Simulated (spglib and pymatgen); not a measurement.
# Sr₂MoO₄: one structure

Space group I4/mmm (No. 139); a = 3.8936 Å, b = 3.8936 Å, c = 12.9674 Å, α = 90.00°, β = 90.00°, γ = 90.00°

```json
[
 {"atom": "Sr", "site": "4e", "symmetry": "4mm", "x": "0.0000", "y": "0.0000", "z": "0.3511"},
 {"atom": "Mo", "site": "2a", "symmetry": "4/mmm", "x": "0.0000", "y": "0.0000", "z": "0.0000"},
 {"atom": "O", "site": "4c", "symmetry": "mmm.", "x": "0.0000", "y": "0.5000", "z": "0.0000"},
 {"atom": "O", "site": "4e", "symmetry": "4mm", "x": "0.0000", "y": "0.0000", "z": "0.1632"}
]
```

Question: Which reflections appear in the electron diffraction pattern down [1 -1 0]?

Answer: one of each Friedel pair, out to 0.74 1/Å (kinematic intensities, thin crystal, no double diffraction; above 0.5 % of the strongest):

```json
[
 {"hkl": "002", "g (1/Å)": "0.154", "d (Å)": "6.484", "I (%)": "9.1"},
 {"hkl": "004", "g (1/Å)": "0.308", "d (Å)": "3.242", "I (%)": "1.9"},
 {"hkl": "110", "g (1/Å)": "0.363", "d (Å)": "2.753", "I (%)": "97"},
 {"hkl": "112", "g (1/Å)": "0.395", "d (Å)": "2.534", "I (%)": "1.1"},
 {"hkl": "1 1 -2", "g (1/Å)": "0.395", "d (Å)": "2.534", "I (%)": "1.1"},
 {"hkl": "006", "g (1/Å)": "0.463", "d (Å)": "2.161", "I (%)": "100"},
 {"hkl": "114", "g (1/Å)": "0.477", "d (Å)": "2.099", "I (%)": "14"},
 {"hkl": "1 1 -4", "g (1/Å)": "0.477", "d (Å)": "2.099", "I (%)": "14"},
 {"hkl": "116", "g (1/Å)": "0.588", "d (Å)": "1.700", "I (%)": "29"},
 {"hkl": "1 1 -6", "g (1/Å)": "0.588", "d (Å)": "1.700", "I (%)": "29"},
 {"hkl": "008", "g (1/Å)": "0.617", "d (Å)": "1.621", "I (%)": "19"},
 {"hkl": "118", "g (1/Å)": "0.716", "d (Å)": "1.397", "I (%)": "2.5"},
 {"hkl": "1 1 -8", "g (1/Å)": "0.716", "d (Å)": "1.397", "I (%)": "2.5"},
 {"hkl": "220", "g (1/Å)": "0.726", "d (Å)": "1.377", "I (%)": "50"},
 {"hkl": "222", "g (1/Å)": "0.743", "d (Å)": "1.347", "I (%)": "1.8"},
 {"hkl": "2 2 -2", "g (1/Å)": "0.743", "d (Å)": "1.347", "I (%)": "1.8"}
]
```

Coordinates from mp-19237 of the Materials Project (computed, not measured). By spglib and pymatgen, symprec 0.01 Å.
